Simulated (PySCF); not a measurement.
C2H4F, SMILES C([CH2])F, multiplicity 2. Atoms are numbered in the order given.

```xyz
7

C      1.2239     0.0907     0.2279
C     -0.2299     0.3084     0.3656
F     -0.9306    -0.4109    -0.6195
H      1.6007    -0.9054     0.0322
H      1.9254     0.8973     0.3970
H     -0.4985     1.3627     0.2554
H     -0.6157    -0.0513     1.3301
```
Charge 0, spin multiplicity 2.

Geometry: TPSSh-D3(BJ)/def2-TZVP. The isomer is the one that the SMILES or the coordinates give; other isomers of the formula were not compared.

Level of theory: PBE0/pcH-1 in PySCF.

Unrestricted Kohn–Sham, ⟨S²⟩ = 0.754. Hyperfine tensors hold the contact and dipolar terms, without spin-orbit corrections.

Computed hyperfine couplings:
```
nucleus    A(iso) (MHz)  A(iso) (G)  dipolar principal values (MHz)
---------  ------------  ----------  ------------------------------
13C no. 1          94.9        33.9             -80.6, -80.0, 160.5
13C no. 2         -37.7       -13.4                 -3.3, -0.4, 3.7
19F no. 3         130.4        46.5             -56.8, -49.7, 106.6
1H no. 4          -68.4       -24.4               -38.5, -1.0, 39.5
1H no. 5          -71.8       -25.6               -38.9, -0.9, 39.8
1H no. 6           33.0        11.8                -6.3, -4.0, 10.4
1H no. 7          117.1        41.8                 -6.9, -1.4, 8.3
```

Task: And the g tensor (effective nuclear charges for spin-orbit coupling, GIAO)? (Estimate from the structure and the level; the computed values follow.)

Result: principal values 2.0020, 2.0026, 2.0029; isotropic 2.0025.
